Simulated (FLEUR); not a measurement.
# Magnetic state of GdO2 from several starts, part 3 of 3

Aim: find out whether GdO2 carries moments, and which collinear order costs least.

FLEUR MaX-R8.1; PBE with U = 6.7 eV, J = 0.7 eV on Gd f; all-electron FLAPW, Dirac cores, scalar-relativistic bands.

So far, largest spin moment in the muffin-tin sphere (μB): step 2 (order 1, typed as ferro ++) 7.01; step 3 (run 2 (antiferro +-)) 7.01.

### Step 5. Spin–orbit coupling, moments along [001]

Level of this step: PBE with U = 6.7 eV, J = 0.7 eV on Gd f; all-electron FLAPW, Dirac cores, scalar-relativistic bands with spin-orbit coupling (FLEUR).

Spin–orbit coupling ties the spins to the lattice and lets orbital moments form.

A new self-consistent run of the start antiferro +-, with the moments along z. Here n_mmp_mat seeds f states of whole m by Hund's three rules.

File inp.xml:

```
<?xml version="1.0" encoding="UTF-8" standalone="no"?>
<fleurInput fleurInputVersion="0.39">
   <comment>
      GdO2
   </comment>
   <calculationSetup>
      <cutoffs Kmax="3.8" Gmax="11.4" GmaxXC="11.4" numbands="180"/>
      <scfLoop itmax="130" minDistance="0.0001" maxIterBroyd="15" imix="Anderson" alpha="0.05" precondParam="0.0" spinf="2.0" sdNocoIR="T"/>
      <coreElectrons ctail="T" frcor="F" kcrel="0" coretail_lmax="0"/>
      <xcFunctional name="pbe" relativisticCorrections="F"/>
      <magnetism jspins="2"/>
      <soc l_soc="T" theta="0.0" phi="0.0" spav="F"/>
      <expertModes spex="0" secvar="F"/>
      <geometryOptimization l_f="F" forcealpha="1.0" forcemix="BFGS" epsdisp="0.00001" epsforce="0.00001"/>
      <ldaU l_linMix="F" mixParam="0.05" spinf="1.0"/>
   </calculationSetup>
   <cell>
      <bzIntegration valenceElectrons="60.0" mode="hist" fermiSmearingEnergy="0.00183747">
         <kPointListSelection listName="default-1"/>
         <xi:include xmlns:xi="http://www.w3.org/2001/XInclude" href="kpts.xml"> </xi:include>
      </bzIntegration>
      <xi:include xmlns:xi="http://www.w3.org/2001/XInclude" href="sym.xml"> </xi:include>
      <bulkLattice scale="1.0">
         <bravaisMatrix>
            <row-1>    6.3747643142031478     0.0000000000000000     0.0000000000000000</row-1>
            <row-2>    0.0000000000000000     6.3747643142031478     0.0000000000000000</row-2>
            <row-3>    0.0000000000000000     0.0000000000000000    12.2179184339383209</row-3>
         </bravaisMatrix>
      </bulkLattice>
   </cell>
   <atomSpecies>
      <species name="Gadolinium7.000" element="Gd" atomicNumber="64">
         <mtSphere radius="2.8" gridPoints="925" logIncrement="0.014"/>
         <atomicCutoffs lmax="10" lnonsphr="8"/>
         <electronConfig flipSpins="F">
            <coreConfig>(1s1/2) (2s1/2) (2p1/2) (2p3/2) (3s1/2) (3p1/2) (3p3/2) (4s1/2) (3d3/2) (3d5/2) (4p1/2) (4p3/2) (4d3/2) (4d5/2)</coreConfig>
            <valenceConfig>(5s1/2) (5p1/2) (5p3/2) (6s1/2) (4f5/2) (4f7/2) (5d3/2) (5d5/2)</valenceConfig>
            <stateOccupation state="(4f5/2)" spinUp="2.5" spinDown="0.5"/>
            <stateOccupation state="(4f7/2)" spinUp="4.0" spinDown="0.0"/>
            <stateOccupation state="(5d3/2)" spinUp="0.4" spinDown="0.0"/>
            <stateOccupation state="(5d5/2)" spinUp="0.6" spinDown="0.0"/>
         </electronConfig>
         <energyParameters s="6" p="6" d="5" f="4"/>
         <ldaU l="3" U="6.7" J="0.7" l_amf="F"/>
         <lo type="SCLO" l="0" n="5" eDeriv="0"/>
         <lo type="SCLO" l="1" n="5" eDeriv="0"/>
      </species>
      <species name="Gadolinium-7.000" element="Gd" atomicNumber="64">
         <mtSphere radius="2.8" gridPoints="925" logIncrement="0.014"/>
         <atomicCutoffs lmax="10" lnonsphr="8"/>
         <electronConfig flipSpins="F">
            <coreConfig>(1s1/2) (2s1/2) (2p1/2) (2p3/2) (3s1/2) (3p1/2) (3p3/2) (4s1/2) (3d3/2) (3d5/2) (4p1/2) (4p3/2) (4d3/2) (4d5/2)</coreConfig>
            <valenceConfig>(5s1/2) (5p1/2) (5p3/2) (6s1/2) (4f5/2) (4f7/2) (5d3/2) (5d5/2)</valenceConfig>
            <stateOccupation state="(4f5/2)" spinUp="0.5" spinDown="2.5"/>
            <stateOccupation state="(4f7/2)" spinUp="0.0" spinDown="4.0"/>
            <stateOccupation state="(5d3/2)" spinUp="0.0" spinDown="0.4"/>
            <stateOccupation state="(5d5/2)" spinUp="0.0" spinDown="0.6"/>
         </electronConfig>
         <energyParameters s="6" p="6" d="5" f="4"/>
         <ldaU l="3" U="6.7" J="0.7" l_amf="F"/>
         <lo type="SCLO" l="0" n="5" eDeriv="0"/>
         <lo type="SCLO" l="1" n="5" eDeriv="0"/>
      </species>
      <species name="Oxygen (O)" element="O" atomicNumber="8">
         <mtSphere radius="1.58" gridPoints="523" logIncrement="0.02"/>
         <atomicCutoffs lmax="6" lnonsphr="4"/>
         <electronConfig flipSpins="F">
            <coreConfig>(1s1/2)</coreConfig>
            <valenceConfig>(2s1/2) (2p1/2) (2p3/2)</valenceConfig>
            <stateOccupation state="(2p1/2)" spinUp="0.666667" spinDown="0.666667"/>
            <stateOccupation state="(2p3/2)" spinUp="1.333333" spinDown="1.333333"/>
         </electronConfig>
         <energyParameters s="2" p="2" d="3" f="4"/>
      </species>
   </atomSpecies>
   <atomGroups>
      <atomGroup species="Gadolinium7.000">
         <relPos label="                   1">.0000000000 1.000/2.000 -.2678870000</relPos>
         <force calculate="T" relaxXYZ="TTT"/>
      </atomGroup>
      <atomGroup species="Gadolinium-7.000">
         <relPos label="                   2">1.000/2.000 .0000000000 .2678870000</relPos>
         <force calculate="T" relaxXYZ="TTT"/>
      </atomGroup>
      <atomGroup species="Oxygen (O)">
         <relPos label="                   3">.0000000000 .0000000000 .0000000000</relPos>
         <relPos label="                   4">1.000/2.000 1.000/2.000 .0000000000</relPos>
         <force calculate="T" relaxXYZ="TTT"/>
      </atomGroup>
      <atomGroup species="Oxygen (O)">
         <relPos label="                   5">1.000/2.000 .0000000000 -.3645800000</relPos>
         <force calculate="T" relaxXYZ="TTT"/>
      </atomGroup>
      <atomGroup species="Oxygen (O)">
         <relPos label="                   6">.0000000000 1.000/2.000 .3645800000</relPos>
         <force calculate="T" relaxXYZ="TTT"/>
      </atomGroup>
   </atomGroups>
   <output dos="F" band="F" slice="F">
      <bandDOS minEnergy="-.5*Htr" maxEnergy="0.5*Htr" sigma="0.015" storeEVData="T"/>
      <plotting iplot="0" polar="F">
         <plot TwoD="T" vec1="  1.0  0.0  0.0" vec2="  0.0  1.0  0.0" vec3="  0.0  0.0  1.0" zero="  0.0  0.0  0.0" file="plot"/>
      </plotting>
      <moessbauerParams electricFieldGradient="F" isomerShift="F" coreHyperfine="F" valenceHyperfine="F"/>
   </output>
</fleurInput>
```

File crystal.txt:

```
GdO2
&input film=F cartesian=F /
3.37338000000  0.00000000000  0.00000000000
0.00000000000  3.37338000000  0.00000000000
0.00000000000  0.00000000000  6.46544400000
1.8897261246
1.0 1.0 1.0

6
64 0.00000000000  0.50000000000  0.73211300000 : 7.000
64 0.50000000000  0.00000000000  0.26788700000 : -7.000
8 0.00000000000  0.00000000000  0.00000000000
8 0.50000000000  0.50000000000  0.00000000000
8 0.50000000000  0.00000000000  0.63542000000
8 0.00000000000  0.50000000000  0.36458000000

&soc 0.0000000 0.0000000 /
&kpt div1=6 div2=6 div3=6 gamma=T /
```

The run is started by

```sh
$ OMP_NUM_THREADS=1 inpgen -f crystal.txt > inpgen.log  # inp.xml is then edited as shown
$ OMP_NUM_THREADS=1 mpirun -n 4 fleur_MPI > fleur.log
```

Output:

```text
[banner, memory and clock lines left out]
Welcome to FLEUR        (www.flapw.de)
      MaX-Release 8.1          (www.max-centre.eu)

 ========== k-point set info ==========
 Selected k-point list: default-1
 k-point list type: mesh
 0 x 0 x 0
 Number of k points: 68

 [... set-up left out ...]
 Iteration:     1   Distance:      25.18482593 me/bohr^3
 Iteration:     2   Distance:      24.35450181 me/bohr^3
 Iteration:     3   Distance:      18.73505649 me/bohr^3
 Iteration:     4   Distance:      18.30734011 me/bohr^3
 Iteration:     5   Distance:      13.26806879 me/bohr^3
 Iteration:     6   Distance:      18.42788465 me/bohr^3
 Iteration:     7   Distance:      14.08401221 me/bohr^3
 Iteration:     8   Distance:       7.96645899 me/bohr^3
 Iteration:     9   Distance:       7.69543858 me/bohr^3
 Iteration:    10   Distance:       5.27742994 me/bohr^3
 Iteration:    11   Distance:       4.65439576 me/bohr^3
 Iteration:    12   Distance:       3.41967148 me/bohr^3
 Iteration:    13   Distance:       0.55398425 me/bohr^3
 Iteration:    14   Distance:       1.39144325 me/bohr^3
[... lines left out ...]
 Iteration:    24   Distance:       0.00399741 me/bohr^3
 Iteration:    25   Distance:       0.00269641 me/bohr^3
 Iteration:    26   Distance:       0.00327142 me/bohr^3
 Iteration:    27   Distance:       0.00100776 me/bohr^3
 Iteration:    28   Distance:       0.00078371 me/bohr^3
 Iteration:    29   Distance:       0.00021463 me/bohr^3
 Iteration:    30   Distance:       0.00009617 me/bohr^3

 ********************************************************************
 Run finished successfully
 Stop message:
   all done
 ********************************************************************

--- out.xml (last complete iteration) ---
<iteration numberForCurrentRun="   30" overallNumber="   30">
         [... left out ...]
         <bandgap value="-0.0000000015" units="eV"/>
         <sumValenceSingleParticleEnergies value="-5.5992291877" units="Htr"/>
         <FermiEnergy value="0.2955277188" units="Htr"/>
         [... left out ...]
         <magneticMomentsInMTSpheres units="muBohr">
            <globalMagMoment atomType="1" vec="0.00000   0.00000   7.00483"/>
            <globalMagMoment atomType="2" vec="0.00000   0.00000  -7.00483"/>
            <globalMagMoment atomType="3" vec="0.00000   0.00000   0.00000"/>
            <globalMagMoment atomType="4" vec="0.00000   0.00000  -0.02294"/>
            <globalMagMoment atomType="5" vec="0.00000   0.00000   0.02294"/>
         </magneticMomentsInMTSpheres>
         <orbitalMomentsInMTSpheres units="muBohr">
            <globalMagMoment atomType="1" vec="0.00000   0.00000   0.00239"/>
            <globalMagMoment atomType="2" vec="0.00000   0.00000  -0.00239"/>
            <globalMagMoment atomType="3" vec="0.00000   0.00000   0.00000"/>
            <globalMagMoment atomType="4" vec="0.00000   0.00000  -0.00013"/>
            <globalMagMoment atomType="5" vec="0.00000   0.00000   0.00013"/>
         </orbitalMomentsInMTSpheres>
         [... left out ...]
         <totalEnergy value="   -22862.3935776295" units="Htr">
            <sumOfEigenvalues value="   -14023.0519835253">
               <coreElectrons value="-14017.4527543376"/>
               <valenceElectrons value="-5.5992291877"/>
            </sumOfEigenvalues>
         [... left out ...]
            <freeEnergy value="-22862.3942544059"/>
            <extrapolationTo0K value="-22862.3939160177"/>
         </totalEnergy>
         [... left out ...]
         <ldaUDensityMatrixConvergence>
            <distance spin="1" distance="0.000000"/>
            <distance spin="2" distance="0.000000"/>
         </ldaUDensityMatrixConvergence>
         <densityConvergence units="me/bohr^3">
            <chargeDensity spin="1" distance="0.0000514232"/>
            <chargeDensity spin="2" distance="0.0000514308"/>
            <overallChargeDensity distance="0.0000961712"/>
            <spinDensity distance="0.0000364700"/>
         </densityConvergence>
      </iteration>
```

It took 10 min on 4 MPI ranks of Arm Neoverse V1, shared host; peak memory 0.84 GiB.

Spin moment in the muffin-tin sphere by atom:

```csv
atom,spin moment in the muffin-tin sphere (μB)
Gd1,7.00
Gd2,-7.00
O3,0.00
O4,0.00
O5,-0.02
O6,0.02
```

Numbers from this step:

| Property | Result |
| --- | --- |
| free energy | -622117.4406 eV |
| magnetization | 0 μB |
| final state | antiferromagnetic |
| orbital moment along the spin | 0 μB |

Orbital moment in the sphere, along the spin axis by atom:

```csv
atom,"orbital moment in the sphere, along the spin axis (μB)"
Gd1,0.0024
Gd2,-0.0024
O3,0.0000
O4,0.0000
O5,-0.0001
O6,0.0001
```

### Step 6. Summary of results

| Item | Value |
| --- | --- |
| lowest state found | antiferromagnetic (typed antiferro +-) |
| largest site spin moment | 7.01 μB |
| next finished state | ferromagnetic, 0.300 meV a seeded atom higher |
| orbital moment on the atom of largest spin, along its spin (spin–orbit run) | 0.00239 μB |
| spin plus orbital moment | Gd 7.01 μB |

The lowest state found is antiferromagnetic, reached from the start antiferro +-, with moments up to 7.01 μB. The two lowest states lie so close that the mesh, the functional or spin–orbit coupling could swap them. The shell is near half filling, where Hund's rules give no orbital moment. Only 2 starts were tried; other patterns of signs, canted and longer-period orders were not. The f shell is half filled, so the spin-only picture is fair.

[Logs and program files are shortened in this print: banners, set-up blocks, solver, clock and traceback lines can be left out without a mark of their own.]

[Logs are printed without paths, hosts, clocks, repeated set-up lines and the standing remarks that a program may print on its own settings, such as how far it seeks lower states.]

[Hosts, paths, dates, database ids (printed as entryN), source tags and the programs' standing remarks are cut or masked in the printed files.]

[Where a cell is said to come from a database of computed structures, the database is the Materials Project.]
